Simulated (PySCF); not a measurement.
Gas-phase reaction: SiCl2F2 + F2 → SiF4 + 2 Cl

Energies from PySCF, thermal terms from the rigid-rotor harmonic-oscillator model, ideal gas at 1 bar. † marks an energy on the PBE0/def2-TZVP geometry and frequencies; other levels use their own. 6-31G* has spherical d functions here. Open shells (unrestricted): Cl (multiplicity 2); the rest are closed-shell singlets. Spin-orbit splitting is ignored; it lowers the true energy and changes the entropy of Cl.

LDA/def2-TZVP† gives ΔH°(298 K) = -110 kJ.

Problem. What do PBE/def2-SVP, PBE/def2-TZVP†, HF/6-31G* give?

Solution. PBE/def2-SVP: -133 kJ; PBE/def2-TZVP†: -161 kJ; HF/6-31G*: -444 kJ. For scale, ΔH°(298 K) is -110 kJ at this level, -209 kJ at ωB97M-V/def2-TZVP†, and runs from -447 to -110 kJ over the 20 levels computed.
